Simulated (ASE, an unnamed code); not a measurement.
composition Si2Mo, cell Si32Mo16, brought to this temperature after a much hotter stage, at a temperature that wasn't checked against the liquidus, so perhaps supercooled [in the run: it was liquid; mean temperature 2256 K (target 2480 K); density 4.96 g/cm³, volume +13 % from the start cell's; mean pressure -0.5 GPa against a target of 0], 2480 K. 24 frames were taken from MD with the unnamed code with PBE and computed both with PBE and with the machine-learned potential CHGNet 0.3.0 run with ASE.

```yaml
plane_wave_cutoff: 420 eV
k-points: one point, (1/4, 1/4, 1/4)
Fermi-Dirac width: 0.214 eV
spin: not polarised; no spin-orbit coupling
```

The cell was prepared with CHGNet: 80 FIRE steps from the random lattice; melt: 1200 steps of 1.5 fs, 3800 K, NVT (Langevin); cool: 300 steps of 1.5 fs, 3800 to 2645 K, NVT (Langevin); cool: 600 steps of 1.5 fs, 2645 to 2480 K, Langevin with a Berendsen-type barostat every 10 steps; settle: 1200 steps of 1.5 fs, 2480 K, Langevin with a Berendsen-type barostat every 10 steps; hold: 300 steps, 2480 K, NVT (Langevin) at the mean cell. DFT then ran 330 Langevin steps, with the cell rescaled towards the target pressure between stages. The atoms began on random sites, so units and networks may differ from a laboratory melt's. The cell wasn't fully relaxed to the target pressure: the run's mean is -0.5 GPa. On the run's last frame a denser k-mesh moved the forces by 0.091 eV/Å rms, the static pressure by 0.00 GPa and the free energy by -2 meV/atom, which is about how far such values are converged. Warnings of the run: step failed:cancelled, stress scf threshold loose, symmetry auto disabled.

Problem. How well does the machine-learned potential reproduce the DFT forces, energies and pressure here?

Solution. 
The rms force component in DFT comes out as 1.21 eV/Å. The rms force difference, CHGNet less DFT is 0.574 eV/Å and the relative force difference is 47 %. The slope of CHGNet against DFT forces is 1.24 and the rms difference of relative energies is 14.4 meV/atom. The spread of DFT energies over the frames is 24.2 meV/atom and the static pressure, CHGNet less DFT is -2.06 GPa. The force difference by element is Mo 0.763, Si 0.451 eV/Å.
Forces are off by 47 % of their rms size. The potential was trained on another code's PBE and PBE+U relaxation paths of database crystals (MPtrj), so part of the difference is that of settings: a denser k-mesh moves the DFT forces of one frame by 0.091 eV/Å rms and its pressure by 0.00 GPa.
